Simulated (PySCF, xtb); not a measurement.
Al4Li, SMILES [Al]12[Al]3[Al]4[Al]1[Li-]234 (connectivity only; charge and spin as stated), charge -1, multiplicity 1.

GFN2-xTB run with xtb 6.7.1 at its own geometry gives an orbital gap of 0.43 eV.

Geometry: ωB97X-D3(BJ)/def2-SVPD. The geometry has at least one imaginary mode, so it is a saddle point at that level.

What does PBE0/def2-TZVPD (PySCF) give? (Estimate from the structure and the level; the computed values follow.)

gap 2.31 eV (levels -0.82 and 1.48 eV).
